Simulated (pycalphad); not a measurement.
**Phase fractions of Cr-6.879Cu (wt.%)**

Source of the numbers: pycalphad with the COST 507 light-alloy database (1999); pressure 1 atm. The database dates from 1999; later assessments differ in places, in temperatures and in the compounds included. Amounts are mole fractions of atoms. Kinetics are ignored, which matters at the lower temperatures.

| T (°C) | LIQUID | BCC_A2 | FCC_A1 |
|---|---|---|---|
| 1827 | 1.000 | - | - |
| 1727 | 0.356 | 0.644 | - |
| 1627 | 0.154 | 0.846 | - |
| 1527 | 0.088 | 0.912 | - |
| 1427 | 0.065 | 0.935 | - |
| 1327 | 0.061 | 0.939 | - |
| 1227 | 0.059 | 0.941 | - |
| 1127 | 0.058 | 0.942 | - |
| 1027 | - | 0.943 | 0.057 |
| 927 | - | 0.943 | 0.057 |
| 827 | - | 0.943 | 0.057 |
| 727 | - | 0.943 | 0.057 |
| 627 | - | 0.943 | 0.057 |
| 527 | - | 0.943 | 0.057 |
| 427 | - | 0.943 | 0.057 |
| 327 | - | 0.943 | 0.057 |
| 227 | - | 0.943 | 0.057 |

FCC_A1 is fcc; BCC_A2 is bcc.
